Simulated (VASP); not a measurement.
# Lattice of Li2Pd across functionals and dispersion corrections, part 2 of 3

Which functional gives the lattice of Li2Pd as experiment finds it, and is a dearer one worth its cost? The start is a cell from a database of measured crystal structures.

VASP 6.6.1, plane waves and PAW; the level of theory is named at each step.

Still holding for the runs below: The k-mesh is coarse for a metal.

So far. Step 2 (Relaxation with PBEsol): It ends with forces that vanish by symmetry and a pressure of 0.03 GPa. The volume lies -2.2 % from that of the database's start, which holds the thermal and zero-point expansion of its experiment. The conventional cell has a = 4.271 and c = 2.603 Å.

## 3. Relaxation with LDA

This step: LDA; plane waves and PAW (Li_sv, Pd) (VASP 6.6.1).

LDA, the lowest rung, knows the local density alone.

File INCAR:

```
SYSTEM = Li2Pd
PREC = Accurate
ENCUT = 700
EDIFF = 1E-06
NELM = 100
ISMEAR = -1
SIGMA = 0.05
LREAL = .FALSE.
ALGO = Normal
GGA = CA
NBANDS = 14
LASPH = .TRUE.
LORBIT = 11
LWAVE = .FALSE.
LCHARG = .FALSE.
KPAR = 2
IBRION = 2
NSW = 60
ISIF = 3
EDIFFG = -0.01
```

File POSCAR:

```
Li2Pd
1.0
    4.2220000000      0.0000000000      0.0000000000
   -2.1110000000      3.6563592548      0.0000000000
    0.0000000000      0.0000000000      2.7240000000
Li Pd
2 1
Direct
    0.3333333333      0.6666666667      0.5000000000
    0.6666666667      0.3333333333      0.5000000000
    0.0000000000      0.0000000000      0.0000000000
```

File KPOINTS:

```
Automatic mesh
0
Gamma
5 5 7
0 0 0
```

PAW data sets: Li_sv and Pd (PBE family, release 64).

Run with:

```bash
$ mpirun -np 2 vasp_std
```

Log:

```text
[banner, memory and clock lines left out]
running    2 mpi-ranks, on    1 nodes
 distrk:  each k-point on    1 cores,    2 groups
 distr:  one band on    1 cores,    1 groups

 POSCAR found type information on POSCAR LiPd
 POSCAR found :  2 types and       3 ions
 [... a notice as in an earlier step ...]

 LDA part: xc-table for (Slater(with rela. corr.)+CA(PZ))
 , standard interpolation
 POSCAR, INCAR and KPOINTS ok, starting setup
 FFT: planning ... GRIDC
 FFT: planning ... GRID_SOFT
 FFT: planning ... GRID
 WAVECAR not read
 entering main loop
       N       E                     dE             d eps       ncg     rms          rms(c)
DAV:   1     0.831394390709E+02    0.83139E+02   -0.83613E+03   560   0.142E+03
DAV:   2    -0.489773844228E+01   -0.88037E+02   -0.79724E+02   626   0.278E+02
DAV:   3    -0.120422323724E+02   -0.71445E+01   -0.69822E+01  1060   0.534E+01
DAV:   4    -0.121747154117E+02   -0.13248E+00   -0.13164E+00   644   0.975E+00
DAV:   5    -0.121782534629E+02   -0.35381E-02   -0.35370E-02   844   0.123E+00    0.622E+00
DAV:   6    -0.119023529582E+02    0.27590E+00   -0.34170E+00   608   0.171E+01    0.286E+00
DAV:   7    -0.116478176528E+02    0.25454E+00   -0.57335E-01   602   0.755E+00    0.827E-01
DAV:   8    -0.116348881346E+02    0.12930E-01   -0.29383E-02   846   0.110E+00    0.456E-01
DAV:   9    -0.116325978309E+02    0.22903E-02   -0.12698E-02   778   0.972E-01    0.950E-02
DAV:  10    -0.116326163394E+02   -0.18509E-04   -0.38783E-04   802   0.202E-01    0.365E-02
DAV:  11    -0.116326152023E+02    0.11371E-05   -0.65511E-05   688   0.686E-02    0.638E-03
DAV:  12    -0.116326150308E+02    0.17153E-06   -0.20620E-06   668   0.125E-02
   1 F= -.11632615E+02 E0= -.11626227E+02  d E =-.116326E+02
 curvature:   0.00 expect dE= 0.000E+00 dE for cont linesearch  0.000E+00
 trial: gam= 0.00000 g(F)=  0.434E-47 g(S)=  0.775E-01 ort = 0.000E+00 (trialstep = 0.100E+01)
 search vector abs. value=  0.775E-01
 bond charge predicted
       N       E                     dE             d eps       ncg     rms          rms(c)
DAV:   1    -0.123609959997E+02   -0.72838E+00   -0.81313E+00   560   0.287E+01    0.620E+00
DAV:   2    -0.119938608566E+02    0.36714E+00   -0.41435E+00   626   0.207E+01    0.378E+00
DAV:   3    -0.116983348574E+02    0.29553E+00   -0.64591E-01   614   0.817E+00    0.100E+00
DAV:   4    -0.116888168754E+02    0.95180E-02   -0.33434E-02   724   0.121E+00    0.439E-01
DAV:   5    -0.116881406121E+02    0.67626E-03   -0.13070E-02   870   0.863E-01    0.125E-01
DAV:   6    -0.116881681214E+02   -0.27509E-04   -0.53610E-04   704   0.228E-01    0.427E-02
DAV:   7    -0.116882082838E+02   -0.40162E-04   -0.78889E-05   838   0.507E-02    0.853E-03
DAV:   8    -0.116882082659E+02    0.17913E-07   -0.22152E-06   668   0.126E-02
   2 F= -.11688208E+02 E0= -.11682539E+02  d E =-.555932E-01
[...]
3 F= -.11696681E+02 E0= -.11692400E+02  d E =-.640655E-01
[...]
4 F= -.11696755E+02 E0= -.11692662E+02  d E =-.641403E-01
[...]
5 F= -.11700966E+02 E0= -.11698239E+02  d E =-.421018E-02
[...]
6 F= -.11701933E+02 E0= -.11699763E+02  d E =-.517753E-02
[...]
7 F= -.11702654E+02 E0= -.11700415E+02  d E =-.721238E-03
 trial-energy change:   -0.000721  1 .order   -0.000740   -0.001577    0.000098
 step:   1.1754(harm=  1.1803)  dis= 0.00000  next Energy=   -11.702657 (dE=-0.724E-03)
 bond charge predicted
       N       E                     dE             d eps       ncg     rms          rms(c)
DAV:   1    -0.117027378339E+02   -0.83946E-04   -0.85904E-04   566   0.295E-01    0.624E-02
DAV:   2    -0.117026791964E+02    0.58637E-04   -0.49317E-04   602   0.214E-01    0.336E-02
DAV:   3    -0.117026574353E+02    0.21761E-04   -0.58727E-05   602   0.758E-02    0.922E-03
DAV:   4    -0.117026565753E+02    0.86002E-06   -0.27908E-06   746   0.105E-02
   8 F= -.11702657E+02 E0= -.11700423E+02  d E =-.723698E-03
 curvature:  -0.60 expect dE=-0.862E-05 dE for cont linesearch -0.386E-06
 trial: gam= 0.04654 g(F)=  0.896E-47 g(S)=  0.143E-04 ort =-0.288E-04 (trialstep = 0.124E+01)
 search vector abs. value=  0.144E-04
 reached required accuracy - stopping structural energy minimisation
```

Elapsed: 15 s, on 2 MPI ranks of Intel Xeon 6975P-C (Granite Rapids), shared host; peak memory 0.33 GiB; 28 s of CPU time.

OUTCAR, selected parts (step 3):

```text
The static configuration has the point symmetry D_6h.

 Found     20 irreducible k-points:

   NELECT =      16.0000    total number of electrons

 E-fermi :   5.0073

 k-point     1 :       0.0000    0.0000    0.0000
  band No.  band energies     occupation
    ...
      4       0.5734      2.00000
      5       1.5952      2.00000
      6       1.5952      2.00000
      7       3.8479      2.00000
      8       3.8479      2.00000
      9       8.7234      0.00000
     10       8.7234      0.00000
     11      10.3434      0.00000
     12      10.3434      0.00000
     13      14.1236      0.00000
    ...

 k-point     2 :       0.2000    0.0000    0.0000
  band No.  band energies     occupation
    ...
      4       0.7333      2.00000
      5       1.6231      2.00000
      6       1.8204      2.00000
      7       3.8232      2.00000
      8       3.8430      2.00000
      9       6.4632      0.00000
     10       7.0873      0.00000
     11      11.6015      0.00000
     12      12.5228      0.00000
     13      14.9009      0.00000
    ...

  Total        0.0087839      0.0087839     -0.0271106     -0.0000000      0.0000000      0.0000000
  in kB        0.3582622      0.3582622     -1.1057341     -0.0000000      0.0000000      0.0000000
  external PRESSURE =      -0.1297365 kB  Pullay stress =       0.0000000 kB

  energy-cutoff  :      700.00
  volume of cell :       39.28
      direct lattice vectors                 reciprocal lattice vectors
     4.199245665  0.000000000  0.000000000     0.238138009  0.137489043 -0.000000000
    -2.099622832  3.636653422  0.000000000     0.000000000  0.274978087 -0.000000000
     0.000000000  0.000000000  2.572323244     0.000000000 -0.000000000  0.388753630

 POSITION                                       TOTAL-FORCE (eV/Angst)
 -----------------------------------------------------------------------------------
     -0.00000      2.42444      1.28616        -0.000000     -0.000000     -0.000000
      2.09962      1.21222      1.28616         0.000000     -0.000000      0.000000
     -2.09962      3.63665      0.00000        -0.000000      0.000000      0.000000
 -----------------------------------------------------------------------------------
    total drift:                               -0.000000      0.000000     -0.000000

  FREE ENERGIE OF THE ION-ELECTRON SYSTEM (eV)
  ---------------------------------------------------
  free  energy   TOTEN  =       -11.7026565753 eV

  energy  without entropy=      -11.6981898449  energy(sigma->0) =      -11.70042321

 total charge
# of ion       s       p       d       tot
------------------------------------------
    1        2.044   0.091   0.000   2.135
    2        2.044   0.091   0.000   2.135
    3        0.579   0.318   8.601   9.498
--------------------------------------------------
tot          4.666   0.501   8.601  13.768

[... 8 parts as in an earlier step ...]

[... 5 further parts left out ...]
```

The PAW data sets were made with PBE, though LDA sets exist; this is a small mismatch.

Relaxation path:

| step | energy less that of the first step (eV) | largest force (eV/Å) | pressure (GPa) | volume (Å³) |
| --- | --- | --- | --- | --- |
| 1 | 0.0000 | 0.0000 | -4.27 | 42.05 |
| 2 | -0.0556 | 0.0000 | -1.32 | 39.81 |
| 3 | -0.0641 | 0.0000 | 0.44 | 38.77 |
| 4 | -0.0641 | 0.0000 | 0.68 | 38.66 |
| 5 | -0.0684 | 0.0000 | 0.66 | 38.82 |
| 6 | -0.0693 | 0.0000 | 0.65 | 38.92 |
| 7 | -0.0700 | 0.0000 | -0.04 | 39.31 |
| 8 | -0.0700 | 0.0000 | -0.01 | 39.28 |

| conventional cell, symmetrised | before | after | change |
| --- | --- | --- | --- |
| a (Å) | 4.222 | 4.199 | -0.5 % |
| b (Å) | 4.222 | 4.199 | -0.5 % |
| c (Å) | 2.724 | 2.572 | -5.6 % |
| volume (Å³/atom) | 14.02 | 13.09 | -6.6 % |

Final coordinates:

```cif
data_structure
_symmetry_space_group_name_H-M 'P 1'
_symmetry_Int_Tables_number 1
_cell_length_a 4.1992
_cell_length_b 4.1992
_cell_length_c 2.5723
_cell_angle_alpha 90.000
_cell_angle_beta 90.000
_cell_angle_gamma 120.000
_cell_volume 39.28
loop_
_atom_site_label
_atom_site_type_symbol
_atom_site_fract_x
_atom_site_fract_y
_atom_site_fract_z
_atom_site_occupancy
Li1 Li 0.33333 0.66667 0.50000 1
Li2 Li 0.66667 0.33333 0.50000 1
Pd3 Pd 0.00000 0.00000 0.00000 1
```

This step gave:

- free energy (TOTEN): -11.70 eV
- energy at zero smearing: -11.70 eV
- Fermi energy: 5.007 eV
- pressure: -0.01297 GPa
- SCF cycles over all ionic steps: 57

It ends at 13.09 Å³/atom, -6.6 % from the start, with -0.01 GPa left. The conventional cell has a = 4.199 and c = 2.572 Å.

## 4. Relaxation with PBE

This step: PBE; plane waves and PAW (Li_sv, Pd) (VASP 6.6.1).

PBE, the usual starting point, adds the gradient of the density.

Changes to INCAR since step 3:

```diff
@@ -9,3 +9,3 @@
 ALGO = Normal
-GGA = CA
+GGA = PE
 NBANDS = 14
```

POSCAR is that of step 3.

KPOINTS is that of step 3.

Run with:

```bash
$ mpirun -np 2 vasp_std
```

Log:

```text
[banner, memory and clock lines left out]
running    2 mpi-ranks, on    1 nodes
[...]
LDA part: xc-table for (Slater+PW92), standard interpolation
 POSCAR, INCAR and KPOINTS ok, starting setup
[...]
entering main loop
       N       E                     dE             d eps       ncg     rms          rms(c)
DAV:   1     0.864582375181E+02    0.86458E+02   -0.84013E+03   560   0.143E+03
DAV:   2    -0.250192781751E+01   -0.88960E+02   -0.80433E+02   626   0.280E+02
DAV:   3    -0.103054881964E+02   -0.78036E+01   -0.76524E+01  1066   0.551E+01
DAV:   4    -0.104550975650E+02   -0.14961E+00   -0.14865E+00   646   0.103E+01
[...]
DAV:  10    -0.101248424197E+02   -0.60502E-04   -0.14218E-04   748   0.109E-01    0.219E-02
DAV:  11    -0.101248344161E+02    0.80035E-05   -0.34579E-05   692   0.555E-02    0.282E-03
DAV:  12    -0.101248337398E+02    0.67636E-06   -0.10105E-06   512   0.885E-03
   1 F= -.10124834E+02 E0= -.10118988E+02  d E =-.101248E+02
[... from here on, the cycles between the ionic steps are left out ...]
   2 F= -.10129983E+02 E0= -.10124309E+02  d E =-.514960E-02
   3 F= -.10139858E+02 E0= -.10136275E+02  d E =-.150242E-01
   4 F= -.10140063E+02 E0= -.10137648E+02  d E =-.152296E-01
   5 F= -.10140328E+02 E0= -.10137410E+02  d E =-.154941E-01
   6 F= -.10140331E+02 E0= -.10137508E+02  d E =-.154972E-01
   7 F= -.10140477E+02 E0= -.10137963E+02  d E =-.145738E-03
   8 F= -.10140518E+02 E0= -.10137908E+02  d E =-.187437E-03
   9 F= -.10140518E+02 E0= -.10137922E+02  d E =-.187324E-03
[...]
reached required accuracy - stopping structural energy minimisation
```

Wall time 21 s (2 MPI ranks); peak memory 0.36 GiB; 39 s of CPU time.

OUTCAR, selected parts (step 4):

```text
  Total       -0.0285084     -0.0285084      0.0217560      0.0000000     -0.0000000      0.0000000
  in kB       -1.0669548     -1.0669548      0.8142383      0.0000000     -0.0000000      0.0000000
  external PRESSURE =      -0.4398904 kB  Pullay stress =       0.0000000 kB

 POSITION                                       TOTAL-FORCE (eV/Angst)
 -----------------------------------------------------------------------------------
     -0.00000      2.49641      1.32198        -0.000000     -0.000000      0.000000
      2.16195      1.24820      1.32198         0.000000      0.000000     -0.000000
      0.00000      0.00000      0.00000        -0.000000      0.000000      0.000000
 -----------------------------------------------------------------------------------
    total drift:                                0.000000      0.000000     -0.000000

  FREE ENERGIE OF THE ION-ELECTRON SYSTEM (eV)
  ---------------------------------------------------
  free  energy   TOTEN  =       -10.1405182644 eV

  energy  without entropy=      -10.1353263049  energy(sigma->0) =      -10.13792228

[... 2 parts as in an earlier step ...]

[... 2 further parts left out ...]
[key lines of the parts left out:]
E-fermi :   4.5488
```

The steps of the relaxation:

| step | energy less that of the first step (eV) | largest force (eV/Å) | pressure (GPa) | volume (Å³) |
| --- | --- | --- | --- | --- |
| 1 | 0.0000 | 0.0000 | 0.39 | 42.05 |
| 2 | -0.0051 | 0.0000 | 0.22 | 42.26 |
| 3 | -0.0150 | 0.0000 | -0.23 | 42.86 |
| 4 | -0.0152 | 0.0000 | -0.29 | 43.08 |
| 5 | -0.0155 | 0.0000 | -0.29 | 42.98 |
| 6 | -0.0155 | 0.0000 | -0.30 | 43.00 |
| 7 | -0.0156 | 0.0000 | 0.04 | 42.74 |
| 8 | -0.0157 | 0.0000 | -0.07 | 42.82 |
| 9 | -0.0157 | 0.0000 | -0.04 | 42.81 |

| conventional cell, symmetrised | before | after | change |
| --- | --- | --- | --- |
| a (Å) | 4.222 | 4.324 | +2.4 % |
| b (Å) | 4.222 | 4.324 | +2.4 % |
| c (Å) | 2.724 | 2.644 | -2.9 % |
| volume (Å³/atom) | 14.02 | 14.27 | +1.8 % |

The relaxed structure:

```xyz
3
Lattice="4.3239 0.0000 0.0000 -2.1620 3.7446 0.0000 0.0000 0.0000 2.6440" Properties=species:S:1:pos:R:3 pbc="T T T"
Li    0.0000    2.4964    1.3220
Li    2.1620    1.2482    1.3220
Pd    0.0000    0.0000    0.0000
```

It ends at 14.27 Å³/atom, +1.8 % from the start, with -0.04 GPa left. The conventional cell has a = 4.324 and c = 2.644 Å.

## 5. Relaxation with r2SCAN

This step: r2SCAN; plane waves and PAW (Li_sv, Pd) (VASP 6.6.1).

r2SCAN adds the kinetic-energy density, costs more than a GGA and is run with LASPH.

Changes to INCAR since step 4:

```diff
@@ -9,5 +9,5 @@
 ALGO = Normal
-GGA = PE
+METAGGA = R2SCAN
+LASPH = .TRUE.
 NBANDS = 14
-LASPH = .TRUE.
 LORBIT = 11
```

POSCAR is that of step 4.

KPOINTS is that of step 4.

Run with:

```bash
$ mpirun -np 2 vasp_std
```

Log:

```text
[banner, memory and clock lines left out]
running    2 mpi-ranks, on    1 nodes
[...]
[... a notice as in an earlier step ...]

 LDA part: xc-table for (None), standard interpolation
 POSCAR, INCAR and KPOINTS ok, starting setup
[...]
entering main loop
       N       E                     dE             d eps       ncg     rms          rms(c)
DAV:   1     0.677116763844E+02    0.67712E+02   -0.86326E+03   560   0.147E+03
DAV:   2    -0.244634288192E+02   -0.92175E+02   -0.83387E+02   620   0.289E+02
DAV:   3    -0.328686444755E+02   -0.84052E+01   -0.82199E+01  1060   0.581E+01
DAV:   4    -0.330377403088E+02   -0.16910E+00   -0.16780E+00   676   0.112E+01
[...]
DAV:  14    -0.287448495415E+02   -0.49830E-05   -0.88901E-07   536   0.639E-03    0.190E-03
DAV:  15    -0.287448300860E+02    0.19455E-04   -0.14694E-07   346   0.357E-03    0.701E-04
DAV:  16    -0.287448301710E+02   -0.84985E-07   -0.59034E-08   328   0.203E-03
   1 F= -.28744830E+02 E0= -.28739333E+02  d E =-.287448E+02
[... from here on, the cycles between the ionic steps are left out ...]
   2 F= -.28758982E+02 E0= -.28754029E+02  d E =-.141517E-01
   3 F= -.28761247E+02 E0= -.28759588E+02  d E =-.164169E-01
   4 F= -.28769341E+02 E0= -.28766323E+02  d E =-.245106E-01
   5 F= -.28769917E+02 E0= -.28767817E+02  d E =-.250865E-01
   6 F= -.28770083E+02 E0= -.28767760E+02  d E =-.252527E-01
   7 F= -.28774790E+02 E0= -.28773090E+02  d E =-.470724E-02
   8 F= -.28774811E+02 E0= -.28773118E+02  d E =-.472769E-02
   9 F= -.28775781E+02 E0= -.28773948E+02  d E =-.969957E-03
  10 F= -.28775794E+02 E0= -.28773987E+02  d E =-.982948E-03
[...]
reached required accuracy - stopping structural energy minimisation
```

It took 1.8 min on 2 MPI ranks; peak memory 0.38 GiB.

OUTCAR, selected parts (step 5):

```text
  Total        0.0033034      0.0033034     -0.0285746      0.0000000     -0.0000000      0.0000000
  in kB        0.1266566      0.1266566     -1.0955956      0.0000000     -0.0000000      0.0000000
  external PRESSURE =      -0.2807608 kB  Pullay stress =       0.0000000 kB

 POSITION                                       TOTAL-FORCE (eV/Angst)
 -----------------------------------------------------------------------------------
     -0.00000      2.47986      1.30769        -0.000000      0.000000     -0.000000
      2.14762      1.23993      1.30769         0.000000     -0.000000      0.000000
      0.00000      0.00000      0.00000         0.000000      0.000000      0.000000
 -----------------------------------------------------------------------------------
    total drift:                                0.000000      0.000000     -0.000000

  FREE ENERGIE OF THE ION-ELECTRON SYSTEM (eV)
  ---------------------------------------------------
  free  energy   TOTEN  =       -28.7757935177 eV

  energy  without entropy=      -28.7721810034  energy(sigma->0) =      -28.77398726

[... 2 parts as in an earlier step ...]

[... 2 further parts left out ...]
[key lines of the parts left out:]
E-fermi :   4.7775
```

[end of part 2 of 3]

[Lines on the potential files, build, host, timing and source positions are cut from VASP's logs without a mark.]

[Logs are printed without paths, hosts, clocks, repeated set-up lines and the standing remarks that a program may print on its own settings, such as how far it seeks lower states.]

[Hosts, paths, dates, database ids (printed as entryN), source tags and the programs' standing remarks are cut or masked in the printed files.]

[A measured line is paired with the nearest computed mode of its activity, which favours agreement.]

[In band tables of VASP the shares of atoms and orbitals are scaled to a sum of 1 inside the atoms' spheres.]
